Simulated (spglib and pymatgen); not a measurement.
Space group Cmce (No. 64); a = 6.3142 Å, b = 6.1882 Å, c = 18.2037 Å, α = β = γ = 90.00°

```
atom  site  symmetry       x       y       z
----  ----  --------  ------  ------  ------
Ce      8f       m..  0.0000  0.1377  0.3893
Sb      8f       m..  0.0000  0.1333  0.0642
Sb      8e       .2.  0.2500  0.3787  0.2500
```

Problem. Which lines does a powder of this crystal give with Co Kα radiation (λ = 1.79026 Å)?

Solution. Simulated powder pattern, Co Kα, λ = 1.79026 Å (kinematic, ideal powder, no thermal factors, no anomalous dispersion; the 30 strongest lines at most, above 1 %, up to 2θ = 90°):

```json
[
 {"2θ (°)": "26.02", "I/Imax (%)": "5.8", "hkl": "(112)"},
 {"2θ (°)": "29.02", "I/Imax (%)": "17", "hkl": "(113)"},
 {"2θ (°)": "32.80", "I/Imax (%)": "6.8", "hkl": "(114)"},
 {"2θ (°)": "32.94", "I/Imax (%)": "11", "hkl": "(200)"},
 {"2θ (°)": "34.32", "I/Imax (%)": "42", "hkl": "(006)"},
 {"2θ (°)": "34.93", "I/Imax (%)": "53", "hkl": "(202)"},
 {"2θ (°)": "37.90", "I/Imax (%)": "100", "hkl": "(023)"},
 {"2θ (°)": "40.37", "I/Imax (%)": "44", "hkl": "(204)"},
 {"2θ (°)": "41.94", "I/Imax (%)": "27", "hkl": "(116)"},
 {"2θ (°)": "47.08", "I/Imax (%)": "7.3", "hkl": "(117)"},
 {"2θ (°)": "48.16", "I/Imax (%)": "54", "hkl": "(221)"},
 {"2θ (°)": "51.07", "I/Imax (%)": "8.3", "hkl": "(223)"},
 {"2θ (°)": "56.57", "I/Imax (%)": "18", "hkl": "(225)"},
 {"2θ (°)": "57.34", "I/Imax (%)": "4.2", "hkl": "(133)"},
 {"2θ (°)": "58.01", "I/Imax (%)": "4.6", "hkl": "(208)"},
 {"2θ (°)": "58.25", "I/Imax (%)": "12", "hkl": "(119)"},
 {"2θ (°)": "63.84", "I/Imax (%)": "5.9", "hkl": "(029)"},
 {"2θ (°)": "64.22", "I/Imax (%)": "17", "hkl": "(227)"},
 {"2θ (°)": "64.26", "I/Imax (%)": "6.5", "hkl": "(1 1 10)"},
 {"2θ (°)": "65.02", "I/Imax (%)": "7.6", "hkl": "(316)"},
 {"2θ (°)": "69.09", "I/Imax (%)": "10", "hkl": "(400)"},
 {"2θ (°)": "70.71", "I/Imax (%)": "9.2", "hkl": "(040)"},
 {"2θ (°)": "77.20", "I/Imax (%)": "7.0", "hkl": "(1 1 12)"},
 {"2θ (°)": "78.19", "I/Imax (%)": "5.3", "hkl": "(319)"},
 {"2θ (°)": "78.96", "I/Imax (%)": "8.4", "hkl": "(139)"},
 {"2θ (°)": "79.47", "I/Imax (%)": "7.9", "hkl": "(406)"},
 {"2θ (°)": "81.01", "I/Imax (%)": "7.2", "hkl": "(046)"},
 {"2θ (°)": "81.36", "I/Imax (%)": "9.6", "hkl": "(242)"},
 {"2θ (°)": "81.61", "I/Imax (%)": "23", "hkl": "(423)"},
 {"2θ (°)": "84.71", "I/Imax (%)": "11", "hkl": "(244)"}
]
```

The structure is the DFT-relaxed one (GGA, GGA+U or r2SCAN) of Materials Project entry mp-1102986. Analysis: spglib and pymatgen, 0.01 Å.
